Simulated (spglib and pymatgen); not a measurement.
Film: SrAg, Pnma (No. 62), a = 16.8359 Å, b = 4.7254 Å, c = 6.3729 Å, α = β = γ = 90.00°.

Substrate: SrTiO3, Pm-3m (No. 221), a = b = c = 3.9127 Å, α = β = γ = 90.00°; face (001).

Q: How well do low-index faces of SrAg match SrTiO3 (001)? Give a small common cell within about 3 % in length and 1 % in angle.

A: This is not unique; one that fits is lattice matching after Zur and McGill, cells up to 250 Å², about 3 % in length and 1 % in angle, strain as put on the film; geometry alone, chemistry at the interface ignored.

```
film face  film meshes  substrate meshes  area (Å²)  side 1 (Å)  side 2 (Å)  angle (°)  strain 1 (%)  strain 2 (%)
---------  -----------  ----------------  ---------  ----------  ----------  ---------  ------------  ------------
(100)                7                14      214.3        7.83       27.67       81.9          -1.4          +3.1
(010)             none                 –          –           –           –          –             –             –
(001)             none                 –          –           –           –          –             –             –
(110)             none                 –          –           –           –          –             –             –
```

SrTiO3: Coordinates from mp-5229 of the Materials Project (computed, not measured).

The structure is the DFT-relaxed one (GGA, GGA+U or r2SCAN) of Materials Project entry mp-30355. By spglib and pymatgen, symprec 0.01 Å.
